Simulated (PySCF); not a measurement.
# Worked example: oscillator strength and radiative lifetime

SnH2FCl, SMILES [SnH2]([Cl])[F].

Geometry: r2SCAN-D4/def2-TZVP. The def2 effective core potentials stand for the cores of Sn; spin–orbit coupling is left out.

TDA-B3LYP/def2-SVPD (PySCF 2.14.0) puts the first singlet state with f over 0.02 at 6.24 eV (vertical), with the transition dipole (0.000, 0.000, -0.471) in atomic units.

### Question
Find the oscillator strength, the wavelength and the radiative lifetime that this transition would have in vacuum if emission retraced absorption.

### Answer

|μ|² = 0.2218 au, so |μ| = 1.20 D. ΔE = 6.24/27.211 = 0.2293 hartree. f = (2/3) ΔE |μ|² = 0.034 (the program prints 0.034).
λ = 1239.84/6.24 = 199 nm; ν = 50329 cm⁻¹.
Einstein's coefficient A = 0.6670 ν² f s⁻¹ (ν in cm⁻¹) = 5.7e7 s⁻¹, so τ = 1/A = 17 ns. This state is S1. The figure is the radiative limit of this one transition; relaxation, internal conversion, crossing to triplets and a medium change what is measured.
